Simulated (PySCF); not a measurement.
Gas-phase reaction: 2 H2CSiH2 + C2H4 → 2 SiH4 + 2 C2H2 (acetylene)

Energies from PySCF, thermal terms from the rigid-rotor harmonic-oscillator model, ideal gas at 1 bar. † marks an energy on the PBE0/def2-TZVP geometry and frequencies. CCSD(T) freezes the core. All species are closed-shell singlets. B3LYP is the form with VWN-RPA correlation. H2CSiH2: computed as isolated molecules; such fragments, hydroxides, amides, oligomers or adducts are transient or little studied in the gas. CCSD(T) isn't extrapolated to the basis-set limit; its ΔH°(298 K) is 74.7 kJ in def2-SVP and 79.5 kJ in def2-TZVPP. The harmonic model lacks anharmonicity and excited electronic states, which grow with temperature; levels with a mode under 35 cm⁻¹ are left out.

| level | ΔE electronic, kJ | ΔH°(298 K), kJ | ΔS°(298 K), J/K | ΔG°(1600 K), kJ |
|---|---|---|---|---|
| B3LYP/def2-TZVP† | 113 | 80 | 101 | -95 |
| CCSD(T)/def2-TZVPP† | 113 | 79 | 101 | -95 |
| M06-2X/def2-TZVP† | 114 | 80 | 101 | -94 |
| PBE/def2-TZVP† | 156 | 123 | 101 | -52 |
| PBE0/def2-QZVP† | 152 | 118 | 101 | -56 |
ΔH° is lowest at CCSD(T)/def2-TZVPP† and highest at PBE/def2-TZVP†. No reference value is set beside these.
